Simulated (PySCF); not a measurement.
C4H7FO, SMILES O[C@H]1C[C@@H](F)C1. Atoms are numbered in the order given.

```xyz
13

O     -1.9356    -0.7340     0.7744
C     -0.8701    -0.6846    -0.1207
C      0.5100    -0.7801     0.5374
C      0.9996     0.2594    -0.4702
F      1.8473     1.2213     0.0025
C     -0.4496     0.6789    -0.7151
H     -2.7562    -0.6787     0.2741
H     -0.9766    -1.4432    -0.9204
H      1.0129    -1.7550     0.6017
H      0.4564    -0.3206     1.5359
H      1.4672    -0.1956    -1.3597
H     -0.7194     1.4755    -0.0053
H     -0.7648     0.9565    -1.7315
```
Charge 0, spin multiplicity 1.

Coordinates come from a PBE0-D3(BJ)/def2-SVP optimisation. The structure was generated by enumeration; whether it is a known compound was not checked. One conformer was computed; it need not be the lowest.

These are PBE/def2-TZVP run with PySCF values and carry that method's errors.

The molecule is in vacuum.

total energy: -331.41992 hartree
highest occupied level: -6.26 eV
lowest empty level: -0.01 eV
orbital gap: 6.25 eV
dipole moment: 2.52 D
quadrupole, principal values (traceless, Buckingham form, about the centre of nuclear charge): -6.60, 1.05, 5.55 D·Å
mean static polarisability: 52.2 bohr³ (7.74 Å³)
polarisability, principal values: 47.8, 52.6, 56.3 bohr³
